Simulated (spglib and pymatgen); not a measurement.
Simulated powder pattern, Cu Kα, λ = 1.54184 Å (kinematic, ideal powder, no thermal factors, no anomalous dispersion; the 14 strongest lines at most, above 1 %, up to 2θ = 90°):

```
2θ (°)  I/Imax (%)
------  ----------
21.32           90
30.33           97
37.37           13
43.42          100
48.86           30
53.88           36
63.09           53
67.41           12
71.60           14
75.68          1.9
79.70           16
83.66          5.0
87.59           16
```

Task: Pick the candidate that matches the pattern.
A) NaVF3, Pm-3m (No. 221), a = b = c = 4.1678 Å, α = β = γ = 90.00°
B) VOF3, P-42₁m (No. 113), a = b = 8.0787 Å, c = 3.9066 Å, α = β = γ = 90.00°
C) NaVF4, P2₁/c (No. 14), a = 7.7953 Å, b = 5.2747 Å, c = 7.5119 Å, α = γ = 90.00°, β = 100.80°
D) Cs2VF6, Cmcm (No. 63), a = 6.1796 Å, b = 14.6041 Å, c = 7.2378 Å, α = β = γ = 90.00°

Result: A, NaVF3, Pm-3m (No. 221), a = b = c = 4.1678 Å, α = β = γ = 90.00°

Other candidates: VOF3, DFT-relaxed, Materials Project mp-764274; NaVF4, DFT-relaxed, Materials Project mp-17999; Cs2VF6, DFT-relaxed, Materials Project mp-27239.

The structure is the DFT-relaxed one (GGA, GGA+U or r2SCAN) of Materials Project entry mp-20572. By spglib and pymatgen, symprec 0.01 Å.
